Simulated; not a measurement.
Input and output of a relaxation of the atoms for FeSi (R3, 8 atoms in the cell).

Method of the run: PBE (plane waves, PAW).

The change in words: one atom moved by 0.15 angstrom; relax: default → atoms; relax.f_tol: default → 0.05 eV/Å. Reference geometry:
```
CELL_PARAMETERS angstrom
      4.46755     0.00000     0.00000
      0.00000     4.46755     0.00000
      0.00000     0.00000     4.46755
ATOMIC_POSITIONS crystal
  Fe 0.86300 0.63700 0.36300
  Fe 0.36300 0.86300 0.63700
  Fe 0.13700 0.13700 0.13700
  Fe 0.63700 0.36300 0.86300
  Si 0.15700 0.34300 0.65700
  Si 0.65700 0.15700 0.34300
  Si 0.84300 0.84300 0.84300
  Si 0.34300 0.65700 0.15700
```

Reference input (self-consistent single point, DFT, PBE, plane waves, default PAW files): basis.ecutwfc = 30.9 Ry; kpoints.mp_grid.grid = 6 6 6; hamiltonian.xc = pbe; hamiltonian.pseudopotentials = {kind: paw} (the program's default PAW files); scf.occupations.method = fermi_dirac; scf.occupations.width = 0.0037 Ry. This run's input differs from it in these lines:

```diff
@@ -8,3 +8,3 @@
     - { symbol: Fe, position: [0.363000, 0.863000, 0.637000] }
-    - { symbol: Fe, position: [0.137000, 0.137000, 0.137000] }
+    - { symbol: Fe, position: [0.156385, 0.156385, 0.156385] }
     - { symbol: Fe, position: [0.637000, 0.363000, 0.863000] }
@@ -23,2 +23,4 @@
   occupations: { method: fermi_dirac, width: 0.0037 Ry }
+relax:
+  f_tol: 0.05
 output:
```

Output (repeated stretches shortened):

```
   [... SCF lines of the steps left out ...]
relax step   1: F+E_penalty+E_count = -20469.08918478 eV  Δ(F+E_penalty+E_count) = +0.000e0 eV  max|allowed force component| = 1.206e0 eV/Å  Δτ_max = 0.0000 Å  (6 SCF iters, dr2 threshold 6.25e-5 eV, accepted)
relax step   2: F+E_penalty+E_count = -20469.20418757 eV  Δ(F+E_penalty+E_count) = -1.150e-1 eV  max|allowed force component| = 6.859e-1 eV/Å  Δτ_max = 0.0616 Å  (6 SCF iters, dr2 threshold 9.10e-5 eV, accepted)
relax step   3: F+E_penalty+E_count = -20469.26940086 eV  Δ(F+E_penalty+E_count) = -6.521e-2 eV  max|allowed force component| = 3.749e-2 eV/Å  Δτ_max = 0.0800 Å  (6 SCF iters, dr2 threshold 2.94e-5 eV, accepted)
relax step   4: F+E_penalty+E_count = -20469.26940143 eV  Δ(F+E_penalty+E_count) = -5.690e-7 eV  max|allowed force component| = 3.742e-2 eV/Å  Δτ_max = 0.0000 Å  (6 SCF iters, accepted)
the relaxation is at rest under the 3 symmetry operations that the run kept from its start: a minimum is not shown …
Free energy (F): -20469.269401 eV
Internal energy: -20469.233607 eV  (E = F + TS)
E sigma→0 (E₀):  -20469.251504 eV
Entropy (-TS):   -0.035795 eV (-4.474 meV/atom)
Fermi energy:    16.491890 eV
--- Forces (eV/Å), atoms counted from 1 ---
  atom   1  Fe     0.00353737    -0.00197511    -0.00878095
  atom   2  Fe    -0.00878095     0.00353737    -0.00197511
  atom   3  Fe    -0.00823707    -0.00823707    -0.00823707
  atom   4  Fe    -0.00197511    -0.00878095     0.00353737
  atom   5  Si    -0.03079578     0.03742036    -0.01519630
   [... lines left out ...]
    - { symbol: Si, position: [0.16229159211234423, 0.342319192525156, 0.6618954683098011] }
    - { symbol: Si, position: [0.6618954683098011, 0.16229159211234423, 0.342319192525156] }
    - { symbol: Si, position: [0.8428302146099891, 0.8428302146099891, 0.8428302146099891] }
    - { symbol: Si, position: [0.342319192525156, 0.6618954683098011, 0.16229159211234423] }
```

The run converged.  The full log also holds: “iter 5 did not close the SCF: its close was put off for the readings that it lacked (scf_convergence_deferred on its scf_iter line)”. The full log also holds: “iter 5 did not close the SCF: its close was put off for the readings that it lacked (scf_convergence_deferred on its scf_iter line)”.

Summary of the result:
```
Item                                                      Value
-----------------------------------------------  --------------
Free energy E − TS (on the zero of these files)  -20469.2694 eV
Pressure                                              -2.73 GPa
Largest force (vector length)                        0.051 eV/Å
Relaxation steps                                              4
```

The starting cell has typed, rounded lattice constants, without a prior relaxation at this level. Its lattice was rescaled by up to half a per cent. For this run, on top of that: one atom moved by 0.15 angstrom. Spin polarisation is off. The relaxation keeps the symmetry of its start, so its end need not be a minimum. The program's pressure includes its estimate of the finite-basis (Pulay) stress.

Cost on one core of a shared machine: roughly 60 s.

Keys are those of the program.
